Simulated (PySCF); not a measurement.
Gas-phase reaction: 3 HF + 4 NH + i-Si4H10 ⇌ SiF3NH2 + 3 H3SiNH2

Energies from PySCF, thermal terms from the rigid-rotor harmonic-oscillator model, ideal gas at 1 bar. † marks an energy on the PBE0/def2-TZVP geometry and frequencies. MP2 freezes the core. Open shells (unrestricted): NH (multiplicity 3); the rest are closed-shell singlets. B3LYP is the form with VWN-RPA correlation. SiF3NH2, H3SiNH2: computed as isolated molecules; such fragments, hydroxides, amides, oligomers or adducts are transient or little studied in the gas. MP2 isn't extrapolated to the basis-set limit.

```csv
level,"ΔH°(298 K), kJ"
B3LYP/def2-TZVP†,[?]
MP2/def2-TZVPP†,[?]
PBE0/def2-SVP†,-2107
ωB97M-V/def2-TZVP†,-2238
ωB97X-V/def2-TZVP†,-2216
```

Some entries are withheld; supply them.


- B3LYP/def2-TZVP†, ΔH°(298 K), kJ: -2169
- MP2/def2-TZVPP†, ΔH°(298 K), kJ: -2276
